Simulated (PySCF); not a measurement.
Gas-phase reaction: Sn(OH)2 + 2 OH → SnO2 + 2 H2O

Computed with PySCF and rigid-rotor harmonic-oscillator thermochemistry at 1 bar. † marks an energy on the PBE0/def2-TZVP geometry and frequencies; other levels use their own. MP2 and CCSD(T) freeze the core. Open shells (unrestricted): OH (multiplicity 2); the rest are closed-shell singlets. Spin-orbit splitting is ignored; it lowers the true energy and changes the entropy of OH. Sn: scalar-relativistic def2 core potential, no spin-orbit coupling. Sn(OH)2, SnO2: computed as isolated molecules; such fragments, hydroxides, amides, oligomers or adducts are transient or little studied in the gas. MP2 isn't extrapolated to the basis-set limit. CCSD(T) isn't extrapolated to the basis-set limit. Warning, large T1 diagnostic: SnO2 (CCSD(T)/def2-SVP†).

```tsv
level	ΔH°(298 K), kJ
CCSD(T)/def2-SVP†	[?]
HF/def2-TZVP†	185
M06-2X/def2-TZVP†	-90
MP2/def2-TZVPP†	[?]
PBE/def2-SVP	-142
r2SCAN/def2-TZVP†	[?]
```

### Question
Fill in the missing entries.

### Answer

- CCSD(T)/def2-SVP†, ΔH°(298 K), kJ: -77
- MP2/def2-TZVPP†, ΔH°(298 K), kJ: -198
- r2SCAN/def2-TZVP†, ΔH°(298 K), kJ: -114
